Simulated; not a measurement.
Al, cell Al32, brought to this temperature after a much hotter stage [in the run: it was liquid; mean temperature 1130 K (target 1170 K)]; MD at a mean temperature of 1130 K and a mean pressure of 0.5 GPa, 6.0 ps sampled (in preparation the cell's shape was held), k-points: one point, (1/4, 1/4, 1/4), no spin polarisation or spin-orbit coupling.

Prepared by CHGNet MD, then a few hundred DFT steps. The cell wasn't fully relaxed to the target pressure: the run's mean is 0.5 GPa. On the run's last frame a denser k-mesh moved the forces by 0.125 eV/Å rms, the static pressure by -0.07 GPa and the free energy by -19 meV/atom, which is about how far such values are converged. Warnings of the run: stress scf threshold loose, symmetry auto disabled.

**Question.** Estimate the coordination of Al (bonds up to Al-Al 3.78 Å); density; volume per atom; Al-Al-Al angle that the program with PBEsol returns for this input.

**Answer.** 
- coordination of Al (bonds up to Al-Al 3.78 Å): 11.9 (12-fold 36 %, 11-fold 27 %, 13-fold 21 %)
- density: 2.38 g/cm³
- volume per atom: 18.9 Å³
- Al-Al-Al angle: mean 96°, spread 34°, most frequent near 56°
